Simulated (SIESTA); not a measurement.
# SIESTA run on LiAgF₄ (C2/c, 12 atoms in the cell): self-consistent single point

Level of theory: GGA PBEsol, numerical atomic orbitals TZP, PseudoDojo PBEsol standard norm-conserving potentials (rewritten from UPF to PSML) (SIESTA 5.4.2).

Input as run:

```
# files in the folder: Li.psml Ag.psml F.psml (PseudoDojo PBEsol standard)
SystemName  LiAgF4
SystemLabel LiAgF4

NumberOfAtoms                12
NumberOfSpecies              3
%block ChemicalSpeciesLabel
  1 3 Li
  2 47 Ag
  3 9 F
%endblock ChemicalSpeciesLabel
LatticeConstant              6.138118 Ang
%block LatticeVectors
     0.880629861   -0.473804837    0.000000000
     0.880629861    0.473804837    0.000000000
    -0.303454740    0.000000000    0.730584032
%endblock LatticeVectors
AtomicCoordinatesFormat      ScaledCartesian
%block AtomicCoordinatesAndAtomicSpecies
     0.653038806   -0.309783079    0.547938024  1
     0.804766176    0.309783079    0.182646008  1
     0.288587561    0.236902419    0.365292016  2
     0.440314930   -0.236902419    0.000000000  2
     0.904308244   -0.123568302    0.489783535  3
     0.553496738    0.123568302    0.240800497  3
     0.401769368   -0.123568302    0.606092513  3
     1.056035614    0.123568302    0.124491519  3
     1.318790178   -0.097291085    0.604982026  3
     0.139014804    0.097291085    0.125602007  3
    -0.012712566   -0.097291085    0.490894023  3
     1.470517548    0.097291085    0.239690009  3
%endblock AtomicCoordinatesAndAtomicSpecies

XC.functional                GGA
XC.authors                   PBEsol
PAO.BasisSize                TZP
PAO.EnergyShift              0.01 Ry
PAO.Polarization.NonPerturbative true
MeshCutoff                   350 Ry
%block kgrid.MonkhorstPack
    4   0   0  0.0
    0   4   0  0.0
    0   0   4  0.0
%endblock kgrid.MonkhorstPack
OccupationFunction           FD
ElectronicTemperature        10 K

MaxSCFIterations             150
SCF.Mixer.Method             Pulay
SCF.Mixer.Weight             0.2
SCF.Mixer.History            8
SCF.DM.Tolerance             1.0E-04
Diag.ParallelOverK           true
WriteForces                  true
```

The program printed (abridged):

```
reinit: Reading from file input.fdf

reinit: System Name: LiAgF4
reinit: System Label: LiAgF4

coor:   Atomic-coordinates input format  =     Cartesian coordinates
coor:                                          (in units of alat)

siesta: Atomic coordinates (Bohr) and species
siesta:      7.57483  -3.59329   6.35573  1        1
siesta:      9.33477   3.59329   2.11858  1        2
siesta:      3.34743   2.74792   4.23715  2        3
siesta:      5.10737  -2.74792   0.00000  2        4
siesta:     10.48940  -1.43331   5.68118  3        5
siesta:      6.42021   1.43331   2.79313  3        6
siesta:      4.66027  -1.43331   7.03029  3        7
siesta:     12.24934   1.43331   1.44402  3        8
siesta:     15.29712  -1.12851   7.01741  3        9
siesta:      1.61248   1.12851   1.45690  3       10
siesta:     -0.14746  -1.12851   5.69406  3       11
siesta:     17.05707   1.12851   2.78025  3       12

siesta: System type = bulk

initatomlists: Number of atoms, orbitals, and projectors:     12   200   156

siesta: ******************** Simulation parameters ****************************
redata: Spin configuration                          = none
redata: Time-Reversal Symmetry                      = T
redata: Number of Atomic Species                    =        3
redata: Mesh Cutoff                                 =   350.0000 Ry
redata: Net charge of the system                    =     0.0000 |e|
redata: Min. number of SCF Iter                     =        0
redata: Max. number of SCF Iter                     =      150
redata: SCF convergence failure will abort job
redata: SCF mix quantity                            = Hamiltonian
redata: Mix DM or H after convergence               =   F
redata: Recompute H after scf cycle                 =   F
redata: Mix DM in first SCF step                    =   T
redata: No kicks to SCF
redata: DM Mixing Weight for Kicks                  =     0.5000
   [... lines left out ...]
diag: Parallel distribution                         =     1 x     1
diag: Used triangular part                          = Lower
diag: Absolute tolerance                            =  0.100E-15
diag: Orthogonalization factor                      =  0.100E-05
diag: Memory factor                                 =  1.0000

superc: Internal auxiliary supercell:     5 x     5 x     5  =     125
superc: Number of atoms, orbitals, and projectors:   1500  25000  19500

                        Single-point calculation

superc: Internal auxiliary supercell:     5 x     5 x     5  =     125
superc: Number of atoms, orbitals, and projectors:   1500  25000  19500

outcell: Unit cell vectors (Ang):
        5.405410   -2.908270    0.000000
        5.405410    2.908270    0.000000
       -1.862641    0.000000    4.484411

outcell: Cell vector modules (Ang)   :    6.138118    6.138118    4.855860
outcell: Cell angles (23,13,12) (deg):    109.7427    109.7427     56.5631
outcell: Cell volume (Ang**3)        :    140.9934
new_DM -- step:     1
Initializing Density Matrix...

Attempting to read DM from file... Failed...
DM filled with atomic data:

InitMesh: MESH = 60 x 60 x 54 = 194400
InitMesh: Mesh cutoff (required, used) =   350.000   393.904 Ry

stepf: Fermi-Dirac step function
        iscf     Eharris(eV)        E_KS(eV)     FreeEng(eV)     dDmax    Ef(eV) dHmax(eV)
   scf:    1   -13980.806482   -14105.796348   -14105.796348  2.819558 -1.521251 35.370844
   scf:    2   -14187.374002   -14155.794600   -14155.794600  0.655057 -6.118215 11.719679
   scf:    3   -14162.334629   -14161.731466   -14161.731466  0.160404 -7.349181  1.419273
   scf:    4   -14160.732512   -14161.630910   -14161.630910  0.140020 -7.003731  2.365387
   scf:    5   -14162.111926   -14162.023022   -14162.023022  0.036838 -7.389760  0.153561
   scf:    6   -14162.015004   -14162.022231   -14162.022231  0.008071 -7.315658  0.267088
   scf:    7   -14162.027684   -14162.028071   -14162.028071  0.010347 -7.336393  0.088805
   scf:    8   -14162.029301   -14162.028845   -14162.028845  0.001093 -7.337020  0.048979
   scf:    9   -14162.029210   -14162.029123   -14162.029123  0.002027 -7.332488  0.007045
   scf:   10   -14162.029102   -14162.029121   -14162.029121  0.000220 -7.332679  0.008941
   scf:   11   -14162.029130   -14162.029129   -14162.029129  0.000116 -7.332733  0.000494
   scf:   12   -14162.029129   -14162.029129   -14162.029129  0.000055 -7.332735  0.000523
SCF Convergence by DM+H criterion
max |DM_out - DM_in|         :     0.0000553818
max |H_out - H_in|      (eV) :     0.0005226223
SCF cycle converged after 12 iterations

Using DM_out to compute the final energy and forces

siesta: E_KS(eV) =           -14162.0291

siesta: E_KS - E_eggbox =    -14162.0291

siesta: Atomic forces (eV/Ang):
     1    0.000000    0.047834   -0.000000
     2    0.000000   -0.047834    0.000000
     3   -0.000000    0.000000    0.000001
     4    0.000000    0.000000   -0.000000
     5   -0.393318    0.259208    0.179858
     6    0.393318   -0.259208   -0.179859
     7    0.393318    0.259208   -0.179858
     8   -0.393318   -0.259208    0.179858
     9    0.179075    0.211491    0.326646
    10   -0.179075   -0.211491   -0.326646
    11   -0.179075    0.211492   -0.326647
    12    0.179075   -0.211492    0.326647
   Tot   -0.000000    0.000000    0.000000
   Max    0.393318
   Res    0.220826    sqrt( Sum f_i^2 / 3N )
   Max    0.393318    constrained

Stress tensor Voigt[x,y,z,yz,xz,xy] (kbar):       -8.85       15.25       -2.30        0.00        3.51        0.00
(Free)E + p*V (eV/cell)   -14162.1495
Target enthalpy (eV/cell)   -14162.0291

siesta: Program's energy decomposition (eV):
siesta: Ebs     =     -2491.692900
siesta: Eions   =     20147.107491
siesta: Ena     =      2647.183298
siesta: Ekin    =      6656.283782
siesta: Enl     =      -920.957746
siesta: Eso     =         0.000000
siesta: Edftu   =         0.000000
siesta: DEna    =       107.244398
siesta: DUscf   =         9.812101
siesta: DUext   =         0.000000
siesta: Ex      =     -2358.519715
siesta: Ec      =      -155.967756
siesta: Exc     =     -2514.487471
siesta: Eharris =    -14162.029129
siesta: Etot    =    -14162.029129
siesta: FreeEng =    -14162.029129

siesta: Atomic forces (eV/Ang):
siesta:      1    0.000000    0.047834   -0.000000
siesta:      2    0.000000   -0.047834    0.000000
siesta:      3   -0.000000    0.000000    0.000001
siesta:      4    0.000000    0.000000   -0.000000
siesta:      5   -0.393318    0.259208    0.179858
siesta:      6    0.393318   -0.259208   -0.179859
siesta:      7    0.393318    0.259208   -0.179858
siesta:      8   -0.393318   -0.259208    0.179858
siesta:      9    0.179075    0.211491    0.326646
siesta:     10   -0.179075   -0.211491   -0.326646
siesta:     11   -0.179075    0.211492   -0.326647
siesta:     12    0.179075   -0.211492    0.326647
siesta: ----------------------------------------
siesta:    Tot   -0.000000    0.000000    0.000000

siesta: Stress tensor (static) (eV/Ang**3):
siesta:    -0.005521    0.000000    0.002193
siesta:     0.000000    0.009518    0.000000
siesta:     0.002192    0.000000   -0.001437

siesta: Cell volume =        140.993395 Ang**3

siesta: Pressure (static):
siesta:                Solid            Molecule  Units
siesta:          -0.00000930          0.00001059  Ry/Bohr**3
siesta:          -0.00085360          0.00097202  eV/Ang**3
siesta:          -1.36761308          1.55735462  kBar
```

The run converged in 12 iterations.

The starting cell comes from a database of computed structures (which also holds hypothetical and non-ambient phases and stackings), without a prior relaxation at this level. Values carry the incompleteness of an atom-centred basis.

Cost on one core of a shared machine: roughly 80 s.
